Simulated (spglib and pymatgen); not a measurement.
```cif
data_Mo8Nd16O48
_chemical_formula_sum 'Nd16 Mo8 O48'
_space_group_name_H-M_alt 'I41/acd :1'
_space_group_IT_number 142
_space_group_name_Hall 'I 4bw 2aw -1bw'
_cell_length_a 5.73805
_cell_length_b 5.73805
_cell_length_c 32.00995
_cell_angle_alpha 90.000
_cell_angle_beta 90.000
_cell_angle_gamma 90.000
loop_
_atom_site_label
_atom_site_type_symbol
_atom_site_symmetry_multiplicity
_atom_site_Wyckoff_symbol
_atom_site_fract_x
_atom_site_fract_y
_atom_site_fract_z
_atom_site_occupancy
Nd1 Nd 16 d 0.00000 0.00000 0.16261 1
Mo1 Mo 8 a 0.00000 0.00000 0.00000 1
O1 O 16 e 0.25000 0.24364 0.12500 1
O2 O 32 g 0.32609 0.33104 0.03634 1
```

Treat the ions as point charges Nd +3, Mo +6, O -2: what are the Madelung potentials and the lattice sum per formula unit?

Ewald energy -411.07 eV per Nd2MoO6 (-39662 kJ/mol). Potentials: Nd (16d) -32.35 V, Mo (8a) -56.80 V, O (16e) 16.61 V, O (32g) 27.60 V (zero of potential: the cell average). This is the point-charge term alone, without repulsion, polarisation or covalency.

Coordinates from mp-18494 of the Materials Project (computed, not measured). (spglib and pymatgen; tolerance 0.01 Å.)
